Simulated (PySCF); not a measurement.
GeH6MgOSi, SMILES [Mg]([O][SiH3])[GeH3]. Heavy atoms are numbered as in [Mg:1]([GeH3:2])[O:6][SiH3:7]. Hydrogens are named by the atom that carries them.

Geometry optimised at B3LYP-D3(BJ)/def2-SVP. The structure was generated by enumeration; whether it is a known compound was not checked. The values are those of a single conformer.

The numbers are results of PBE/def2-TZVP (PySCF), not measurements.

ESP charges are fitted to the potential on shells at 1.4 to 2.0 van der Waals radii. Atomic charges (e), one atom of each kind:

```tsv
atom	IAO	Löwdin	meta-Löwdin	ESP fit	Mulliken
Mg1	1.41	0.30	___	0.79	0.72
Ge2 (GeH3)	-0.39	0.11	___	-0.40	-0.24
H on Ge2	-0.05	-0.03	-0.02	0.03	0.00
O6	-1.20	-0.23	___	-0.51	-0.55
Si7 (SiH3)	0.82	0.07	0.69	0.22	0.22
H on Si7	-0.16	-0.05	-0.12	-0.07	-0.06
```

Fill in the missing entries. (The exact figures need the calculation; the answer reports its results.)


- Mg1, meta-Löwdin: 1.28
- Ge2 (GeH3), meta-Löwdin: -0.41
- O6, meta-Löwdin: -1.12
